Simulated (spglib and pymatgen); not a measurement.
## ZrZnF6 in Fm-3m

Space group Fm-3m (No. 225); a = 8.0578 Å, b = 8.0578 Å, c = 8.0578 Å, α = 90.00°, β = 90.00°, γ = 90.00°

```tsv
atom	site	symmetry	x	y	z
Zr	4a	m-3m	0.0000	0.0000	0.0000
Zn	4b	m-3m	0.5000	0.5000	0.5000
F	24e	4m.m	0.0000	0.0000	0.2499
```

**Question.** Describe the stacking of atomic layers parallel to (110) and the surface mesh of an ideal cut.

**Answer.** Surface mesh 5.698 Å × 8.058 Å, angle 90.0°, area 45.91 Å². The stacking repeats (up to a lateral shift) every 2.849 Å. Layers (atoms within 0.1 Å grouped), per mesh:

| layer | height (Å) | atoms | formal charge | gap to next (Å) |
|---|---|---|---|---|
| 1 | 0.00 | F2 Zn Zr | +4 | 1.42 |
| 2 | 1.42 | F4 | -4 | 1.42 |

With formal charges Zr +4, Zn +2, F -1: every repeat unit of whole layers carries a dipole, Tasker type III (polar); the ideal cut needs charge compensation.

The structure is the DFT-relaxed one (GGA, GGA+U or r2SCAN) of Materials Project entry mp-1025509. (spglib and pymatgen; tolerance 0.01 Å.)
